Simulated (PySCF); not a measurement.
From computed data to an observable: chemical shift, span and skew from a shielding tensor

CH2BNO2, SMILES N(BO)=C=O. Atoms are numbered in the order given.

```xyz
7

B     -0.5273     1.2219     0.0000
H     -1.7200     1.3814     0.0000
N      0.0482    -0.0929     0.0000
C      0.0247    -1.2965     0.0000
O      0.0759    -2.4645     0.0000
O      0.2577     2.3182     0.0000
H      1.2028     2.1094     0.0000
```

Geometry: B3LYP-D3(BJ)/def2-SVP. Other conformers were not sampled.

GIAO shieldings from KT2/pcSseg-1 (PySCF), non-relativistic, no solvent. The symmetric part of the tensor of N3 has the principal values 114.1, 149.6, 301.6 ppm. The same nucleus in NH3 has σ = 266.2 ppm at this level (PySCF, at its B3LYP-D3(BJ)/def2-TZVP geometry).

Task: Work out the isotropic shielding, the ¹⁵N shift against NH3, the span and the skew.

Result: 
σ(iso) = (σ11 + σ22 + σ33)/3 = 188.4 ppm. δ = σ(ref) − σ(iso) = 266.2 − (188.4) = 77.8 ppm.
Span Ω = σ33 − σ11 = 187.5 ppm. Skew κ = 3(σ(iso) − σ22)/Ω = 0.62. Tumbling in solution averages the tensor to δ; in a static solid the shielding alone would spread this spin-1/2 line over Ω.
